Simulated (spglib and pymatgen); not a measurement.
Space group Immm (No. 71); a = 4.806 Å, b = 8.032 Å, c = 10.291 Å, α = β = γ = 90.00°

```
atom  site  symmetry       x       y       z
----  ----  --------  ------  ------  ------
Ba      4j       mm2  0.0000  0.5000  0.2241
Bi      4h       m2m  0.0000  0.2044  0.5000
Bi      2a       mmm  0.0000  0.0000  0.0000
```

Question: Which lines does a powder of this crystal give with neutron radiation (λ = 1.5401 Å)?

Answer: Simulated powder pattern, neutron, λ = 1.5401 Å (kinematic, ideal powder, no thermal factors, coherent scattering alone; the 30 strongest lines at most, above 1 %, up to 2θ = 90°):

```tsv
2θ (°)	d (Å)	I/Imax (%)	hkl
17.21	5.145	30	(002)
27.69	3.218	100	(112)
28.16	3.166	22	(022)
30.24	2.952	97	(121)
32.02	2.792	13	(103)
34.58	2.591	25	(031)
34.83	2.573	35	(004)
37.38	2.403	35	(200)
39.26	2.292	33	(123)
42.80	2.111	29	(033)
45.10	2.008	13	(040)
47.44	1.914	17	(222)
51.83	1.762	24	(231)
52.02	1.756	35	(204)
53.48	1.712	53	(125)
58.10	1.586	35	(233)
58.19	1.584	18	(116)
58.22	1.583	15	(044)+(301)
59.97	1.541	16	(240)
61.66	1.503	25	(312)
63.05	1.473	27	(321)
63.62	1.461	55	(152)
68.68	1.365	13	(323)
71.26	1.322	21	(244)
73.39	1.289	17	(037)
79.37	1.206	31	(325)
85.07	1.139	30	(156)
85.39	1.136	29	(237)
85.53	1.134	12	(208)
88.08	1.108	37	(352)
```

The structure is the DFT-relaxed one (GGA, GGA+U or r2SCAN) of Materials Project entry mp-569529. By spglib and pymatgen, symprec 0.01 Å.
